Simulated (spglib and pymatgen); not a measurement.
Space group C2/m (No. 12); a = 11.196 Å, b = 7.804 Å, c = 9.836 Å, α = 90.00°, β = 107.25°, γ = 90.00°

| atom | site | symmetry | x | y | z |
|---|---|---|---|---|---|
| Os | 4i | m | 0.4317 | 0.0000 | 0.2779 |
| C | 8j | 1 | 0.4052 | 0.1822 | 0.1431 |
| C | 4i | m | 0.2627 | 0.0000 | 0.2853 |
| I | 4h | 2 | 0.5000 | 0.2403 | 0.5000 |
| I | 4i | m | 0.1782 | 0.5000 | 0.2687 |
| O | 8j | 1 | 0.3917 | 0.2974 | 0.0661 |
| O | 4i | m | 0.1585 | 0.0000 | 0.2827 |

### Question
Compute the powder pattern for Cu Kα radiation (λ = 1.54184 Å).

### Answer
Simulated powder pattern, Cu Kα, λ = 1.54184 Å (kinematic, ideal powder, no thermal factors, no anomalous dispersion; the 30 strongest lines at most, above 1 %, up to 2θ = 90°):

```csv
2θ (°),d (Å),I/Imax (%),hkl
9.41,9.394,40,(001)
14.05,6.304,100,(110)
16.47,5.383,23,(-2 0 1)
16.58,5.346,19,(200)
18.89,4.697,17,(002)
21.53,4.128,28,(-1 1 2)
22.79,3.902,9.8,(020)
25.56,3.486,23,(112)
26.56,3.357,19,(-3 1 1)
29.77,3.001,74,(022)
31.53,2.838,11,(311)
31.98,2.799,33,(-4 0 1)
33.29,2.692,6.9,(-4 0 2)
34.02,2.635,6.8,(-3 1 3)
35.51,2.528,8.4,(130)
36.75,2.445,8.1,(-2 2 3)
36.80,2.442,15,(023)
37.02,2.428,8.0,(222)
38.33,2.348,12,(004)
39.27,2.294,6.7,(-1 3 2)
40.92,2.205,6.9,(-3 1 4)+(420)
41.75,2.163,6.8,(132)
42.08,2.147,7.0,(-5 1 1)
44.06,2.055,18,(-4 2 3)
44.44,2.039,24,(421)
46.55,1.951,11,(040)
49.28,1.849,11,(-4 2 4)
51.09,1.788,6.4,(403)
57.59,1.601,10.0,(-4 4 1)
61.82,1.501,6.6,(044)
```

Structure: Materials Project mp-616196, relaxed with DFT. (spglib and pymatgen; tolerance 0.01 Å.)
